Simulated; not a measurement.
# W2NO2 monolayer: phonons and vibrational spectra, part 2 of 3

Task: relax W2NO2 monolayer, then find its harmonic phonons.

DFT LDA, scalar-relativistic, plane waves, PAW.

So far. Step 4 (Relaxing to small forces for the phonons): The largest force component left is 0.039 meV/Å, within the tolerances set.

**5. Modes at Γ**

The zone centre comes first: it holds the modes that light can see, as far as symmetry allows. No field response is asked, since the mesh shows no gap.

File input.yaml:

```yaml
crystal:
  lattice:
    - [3.1360870587, 0.0, 0.0]
    - [-1.5680435294, 2.7159310613, 0.0]
    - [0.0, 0.0, 32.6]
  atoms:
    - { symbol: "N", position: [0.0, 0.0, 0.3067484663] }
    - { symbol: W, position: [0.3333333333, 0.6666666667, 0.3382181706] }
    - { symbol: W, position: [0.6666666667, 0.3333333333, 0.2752787619] }
    - { symbol: O, position: [0.6666666667, 0.3333333333, 0.3694405224] }
    - { symbol: O, position: [0.3333333333, 0.6666666667, 0.2440564101] }
  periodic: [true, true, false]
kpoints:
  mp_grid: { grid: [18, 18, 1] }
hamiltonian:
  xc: lda
scf:
  occupations: { method: methfessel_paxton, width: 0.15 }
output:
  eigenvalues: true
phonons:
  method: dfpt
```

The run is started by

```bash
> dft run input.yaml --threads 8 --pin off --max-ram 14336MiB --backend cpu --events-out ev --progress --plain --runs-dir out
```

Numbers of over 12 decimals in the logs are rounded to 6 here.

What it wrote:

```text
Warning: crystal.symmetry: narrowed to the stabiliser of the run's FFT grids — unitary ops 12 → 6. A phonons.method: dfpt run fills in the rows of the dynamical matrix that it does not solve by its symmetry operations, which is exact only for operations that map its FFT grids onto themselves: filled in by any other, the frequencies could depend on the order in which like atoms are typed, or, by more than the grids' own error, on where the crystal sits among the grids' points. Excluded: 6 operations. The run can therefore solve more perturbations, solve them on more k-points, or both, and cost more. [rest of the remark cut]
[...]
Crystal: 5 atoms, lattice volume = 277.667 Å³
Basis set: ecut = 420 eV, 5401 PW (Γ), exchange–correlation on 48×48×450 points (8 copies of the dense FFT grid, shifted against one another)
Bands: 28, of which v1, the nominal top of the filled ones, is band 23 counted from 1 (22 counted from 0)
Symmetry: 12 space group operations
k-points: 91 of 324 (irreducible under 2 space group operations, time reversal used)
[...]
SCF iter   1: F=—  HF=-21744.208096 eV  |F-HF|=—  |Δ(HF+E_count)|=         —  Δρ=6.90e-3  dr2=2.00e-1  ethr=1.77e-3  ⟨swp⟩=13.5  Hψ=20686  notcnv=0
[...]
SCF iter  10: F=-21744.185851 eV  HF=-21744.185851 eV  |F-HF|=5.46e-11  |Δ(HF+E_count)|=   2.51e-9  S|Δr|=    0.00e0  Δρ=3.34e-8  dr2=2.39e-12  ethr=1.00e-12  ⟨swp⟩=25.1  Hψ=26089  notcnv=0
SCF 1 converged in 10 iterations: F = -21744.185851 eV  dr2 = 2.39e-12
[...]
DFPT response loops at Γ: preconditioner auto → none (partly filled bands, converged f_vac=0.788); β = 0.50; Broyden in place of MSR1
SCF converged after 10 iterations
[...]
Free energy (F): -21744.185851 eV
[...]
Internal energy: -21744.188293 eV  (E = F + TS)
E sigma→0 (E₀):  -21744.186461 eV
Entropy (-TS):   0.002442 eV (0.488 meV/atom)
Fermi energy:    -5.745828 eV
[...]
--- Band table (eV; the first three rows and the last of 91) ---
  k-point 0: bands = [... 19 lower, -9.5367, -8.6309, -8.6309, -6.4391, -4.6173, -4.6173, -4.3316, -2.8100, ... 1 higher]
  k-point 1: bands = [... 19 lower, -9.4489, -8.3865, -8.3620, -6.4866, -4.5846, -4.5392, -4.3031, -2.9291, ... 1 higher]
  k-point 2: bands = [... 19 lower, -9.3060, -8.1193, -7.8972, -6.5139, -4.4705, -4.3736, -4.2120, -3.1209, ... 1 higher]
  k-point 90: bands = [... 19 lower, -9.9188, -7.4565, -6.7327, -5.7354, -4.1762, -3.5761, -3.4309, -2.5114, ... 1 higher]
--- Phonons (Γ-DFPT): 10 representative perturbations + reference, on 91 of 324 k-points (Σ response iterations 58) ---
  ASR residual: 4.887e-5 → 0.000e0 eV/Å²; symmetrization residual: 1.680e-5 eV/Å²
  The last average, over the group as it would stand without the narrowing to the FFT grids, took up to 1.502e-6 eV/Å² of the zone centre's force constants
  ASR residual per site (eV/Å²): 4.89e-5 3.70e-5 3.95e-5 4.82e-5 4.54e-5
  Γ frequencies (cm⁻¹): 0.00 0.00 0.00 123.51 123.51 234.93 391.35 391.35 432.01 432.01 464.32 542.40 554.14 716.77 716.77
  non-analytic LO–TO correction: not included (Born effective charges unavailable; polar crystals: no LO–TO splitting at Γ)
```

It took 4.9 min on 8 threads of Intel Xeon Platinum 8488C (Sapphire Rapids), shared host; peak memory 2.4 GiB.

In the SCF lines HF is the Harris–Foulkes energy and dr2 the Hartree energy of the density residual, in eV; the loop may stop once dr2 is under the threshold and the program's other checks hold. Hψ counts applications of the Hamiltonian.

Numbers from this step:

```
sum-rule residual before enforcement                    : 4.89e-5 eV/Å²
point group                                             : -3m
highest optical mode at the zone centre (no LO-TO term) : 716.8 cm⁻¹
lowest optical zone-centre mode                         : 123.5 cm⁻¹
```

Patterns of degenerate modes are one choice out of their space. Modes at Γ, with each element's share of the kinetic energy:

```
mode  frequency (cm⁻¹)  symmetry  N %  W %  O %
   1               0.0  acoustic    3   89    8
   2               0.0  acoustic    3   89    8
   3               0.0  acoustic    3   89    8
   4             123.5        Eg    0   95    5
   5             123.5        Eg    0   95    5
   6             234.9       A1g    0   92    8
   7             391.4        Eu    2    9   89
   8             391.4        Eu    2    9   89
   9             432.0        Eg    0    5   95
  10             432.0        Eg    0    5   95
  11             464.3       A2u   63   10   27
  12             542.4       A1g    0    8   92
  13             554.1       A2u   33    2   65
  14             716.8        Eu   95    2    3
  15             716.8        Eu   95    2    3
```

Displacements in mode 5 (123.5 cm⁻¹), the largest set to 1:
```
N1   0.00  0.00  0.00
W2   1.00  0.89  0.00
W3  -1.00 -0.89  0.00
O4   0.79  0.70  0.00
O5  -0.79 -0.70  0.00
```

Displacements in mode 14 (716.8 cm⁻¹), the largest set to 1:
```
N1   1.00  0.00  0.00
W2  -0.03  0.00  0.00
W3  -0.03  0.00  0.00
O4  -0.12  0.00  0.00
O5  -0.12  0.00  0.00
```

Before it was imposed, the acoustic sum rule was missed by 4.9e-5 eV/Å². Small misses are needed for a sound result but don't prove that mesh and cutoff are converged. The lowest optical mode is real, 124 cm⁻¹.

**6. Response at finite wavevector**

Stability and thermal properties need the whole zone. Linear response on a 2×2×1 q mesh gives force constants as far as a supercell of that size would.

input.yaml, as its differences from that of step 5:

```diff
@@ -22 +22,10 @@
   method: dfpt
+  qmesh: [2, 2, 1]
+  temperatures: { t_max: 1000, t_step: 50 }
+  qpath:
+    path:
+      - [0.0, 0.0, 0.0]
+      - [0.5, 0.0, 0.0]
+      - [0.33333333, 0.33333333, 0.0]
+      - [0.0, 0.0, 0.0]
+    npoints: 10
```

What it wrote:

```text
[...]
Crystal: 5 atoms, lattice volume = 277.667 Å³
Basis set: ecut = 420 eV, 5401 PW (Γ), exchange–correlation on 48×48×450 points (8 copies of the dense FFT grid, shifted against one another)
Bands: 28, of which v1, the nominal top of the filled ones, is band 23 counted from 1 (22 counted from 0)
Symmetry: 12 space group operations
k-points: 37 of 324 (irreducible under 6 space group operations, time reversal used)
[...]
SCF iter   1: F=—  HF=-21744.208170 eV  |F-HF|=—  |Δ(HF+E_count)|=         —  Δρ=6.89e-3  dr2=2.00e-1  ethr=1.77e-3  ⟨swp⟩=13.7  Hψ=8433  notcnv=0
[...]
SCF iter  10: F=-21744.185851 eV  HF=-21744.185851 eV  |F-HF|=9.82e-11  |Δ(HF+E_count)|=   3.21e-9  S|Δr|=    0.00e0  Δρ=3.27e-8  dr2=1.80e-12  ethr=1.00e-12  ⟨swp⟩=25.4  Hψ=10870  notcnv=0
SCF 1 converged in 10 iterations: F = -21744.185851 eV  dr2 = 1.80e-12
[...]
phonons: the bands overlap, so this run is a metal and interpolates without the dipole-dipole term. If the crystal is really an insulator or semiconductor, its LO-TO splitting is missing
NSCF: frozen V_eff on 37 k-points
WARN: eigensolver did not converge (k=7): 1 band(s) unlocked after 2 eigensolves, warm-restarted (20 sweeps on the last) at ethr=1.64e-12 eV (storage-precision floor; scheduled 1.00e-12 eV) (lowest unlocked band 27, counted from 0; max residual 3.16e-5 eV among the unlocked bands, 3.16e-5 eV over every band; other slots of this pass that fall short are told together in one closing line; warning suppressed until the next SCF loop or pass starts)
WARN: eigensolver did not converge in 4 slots of this pass, the one above among them; of largest residual over every band (k=27): 1 band(s) unlocked (lowest unlocked band 27, counted from 0; max residual 4.44e-5 eV among the unlocked bands, 4.44e-5 eV over every band); of lowest unlocked band (k=7): band 27
[...]
DFPT response loops at q = (0, 0, 0) (fractional): preconditioner auto → none (partly filled bands, converged f_vac=0.788); β = 0.50; Broyden in place of MSR1
[...]
SCF converged after 10 iterations
[...]
Free energy (F): -21744.185851 eV
[...]
Internal energy: -21744.188293 eV  (E = F + TS)
E sigma→0 (E₀):  -21744.186461 eV
Entropy (-TS):   0.002442 eV (0.488 meV/atom)
Fermi energy:    -5.745828 eV
[...]
--- Band table (eV; the first three rows and the last of 37) ---
  k-point 0: bands = [... 19 lower, -9.5367, -8.6309, -8.6309, -6.4391, -4.6173, -4.6173, -4.3316, -2.8100, ... 1 higher]
  k-point 1: bands = [... 19 lower, -9.4489, -8.3865, -8.3620, -6.4866, -4.5846, -4.5392, -4.3031, -2.9291, ... 1 higher]
  k-point 2: bands = [... 19 lower, -9.3060, -8.1193, -7.8972, -6.5139, -4.4705, -4.3736, -4.2120, -3.1209, ... 1 higher]
  k-point 36: bands = [... 19 lower, -10.6084, -6.7983, -6.7983, -6.6367, -3.7821, -3.7821, -3.1373, -1.3061, ... 1 higher]
--- Phonons (Γ-DFPT): 10 representative perturbations + reference (Σ response iterations 58) ---
  ASR residual: 6.884e-5 → 0.000e0 eV/Å²; symmetrization residual: 1.117e-5 eV/Å²
[...]
ASR residual per site (eV/Å²): 6.88e-5 3.25e-5 1.96e-5 4.02e-5 3.60e-5
[...]
--- Phonons (arbitrary-q DFPT): 2 irreducible q on the 2×2×1 mesh ---
  q = [0.0000, 0.0000, 0.0000] (star 1, of the zone-centre solve; hermiticity 6.70e-7, symmetrization 5.12e-11, taken by the last average 1.93e-7): -0.00 0.00 0.00 123.51 123.51 234.93 391.35 391.35 432.01 432.01 464.32 542.40 554.14 716.77 716.77
  q = [0.0000, -0.5000, 0.0000] (star 3, 15 solved perturbations on 91 of 324 k-point pairs; hermiticity 2.60e-7, symmetrization 9.90e-11, taken by the last average 1.70e-7): -134.02 -50.87 135.97 144.71 151.21 236.84 407.90 418.49 419.63 442.01 457.17 493.16 517.13 693.66 724.37
  sum rule: each row above includes the acoustic sum rule's correction from the zone centre's row sums; it moved no ω² by more than (1.16 cm⁻¹)²
  mesh force constants: q→R imaginary residual 2.40e-17; ASR residual 6.884e-5 → 0.000e0 eV/Å²; symmetrization residual 2.132e-14 eV/Å²
  interpolated dispersion: 31 rows × 15 modes
  density of states and harmonic sums: on the 24×24×1 q-mesh, interpolated from the force constants of a 2×2×1 supercell (no non-analytic term)
  largest difference from the sums on the solved wave vectors: F 3.25e-1 eV, S 4.53e-4 and C_V 1.29e-4 eV/K
  zero-point energy: 0.327798 eV/cell   skipped modes (ω ≤ 0): 48, of them read as no rigid motion or as one in doubt: 45 (7.535e-1 modes/cell left out, lowest -134.02 cm⁻¹)   left out of the sums: 5.06e-2 of the cell's modes: C_V's classical limit lies that fraction below 3 k_B per atom; for a crystal, a wire or a layer, F and S can be off by more, and a phonons.interpolated_qmesh denser along its periods is the remedy for the sampling
```

It took 8.3 min on 8 threads; peak memory 2.1 GiB.

Numbers from this step:

```
sum-rule residual before enforcement                    : 6.88e-5 eV/Å²
lowest frequency on the path                            : -134.0 cm⁻¹
highest frequency on the path or at a solved wavevector : 724.4 cm⁻¹
lowest mode on the q mesh (acoustic modes at Γ apart)   : -134.0 cm⁻¹
```

Frequencies (cm⁻¹) solved at each irreducible wavevector; negative means imaginary. Frequencies by wavevector, by row:

```
q in reciprocal lattice units  star  mode 1  mode 2  mode 3  mode 4  mode 13  mode 14  mode 15
                        0 0 0     1       0       0       0   123.5    554.1    716.8    716.8
                     0 -0.5 0     3    -134   -50.9     136   144.7    517.1    693.7    724.4
```

Interpolated from a 2×2×1 q mesh, rough between the solved points. The phonon branches at the labelled points (cm⁻¹):

```
  point  branch 1  branch 2  branch 3  branch 4  branch 12  branch 13  branch 14  branch 15
      Γ         0         0         0       124        542        554        717        717
halfway        47        69        95       124        505        518        699        715
      M      -134       -51       136       145        493        517        694        724
halfway      -109        80       134       138        486        510        694        717
      K       -75       119       119       137        475        502        702        702
halfway        43        90       104       116        497        507        696        715
      Γ         0         0         0       124        542        554        717        717
```

The phonon density of states has structure finer than the step of the table below, so its rows give means over 25 cm⁻¹, whole bins alone (the curve runs from -135 to 725 cm⁻¹). Peaks (cm⁻¹: height): 135.0: 0.0511, 225.0: 0.0416, 425.0: 0.146, 505.0: 0.0634, 695.0: 0.0791, 715.0: 0.0847.

Tetrahedra on a 24×24×1 mesh, mean over bins of 10 cm-1. Interpolated from a 2×2×1 q mesh, rough between the solved points. The phonon density of states by wavenumber; means over each step:

wavenumber (cm⁻¹), phonon density of states (1/cm⁻¹/cell) and a bar:
```
     -100      0.009 ##
      -75      0.008 ##
      -50      0.004 #
      -25      0.003 #
        0      0.003 #
       25      0.007 ##
       50      0.016 ####
       75      0.017 #####
      100      0.033 #########
      125      0.048 #############
      150      0.036 ##########
      175      0.012 ###
      200      0.004 #
      225      0.031 #########
      250      0.005 #
      275      0.000 
      300      0.000 
      325      0.000 
      350      0.000 
      375      0.001 
      400      0.036 ##########
      425      0.107 ##############################
      450      0.022 ######
      475      0.038 ###########
      500      0.050 ##############
      525      0.021 ######
      550      0.004 #
      575      0.000 
      600      0.000 
      625      0.000 
      650      0.000 
      675      0.004 #
      700      0.047 #############
```

(Part 2 of 3 ends here.)

[Logs are printed without paths, hosts, clocks, repeated set-up lines and the standing remarks that a program may print on its own settings, such as how far it seeks lower states.]

[Hosts, paths, dates, database ids (printed as entryN), source tags and the programs' standing remarks are cut or masked in the printed files.]
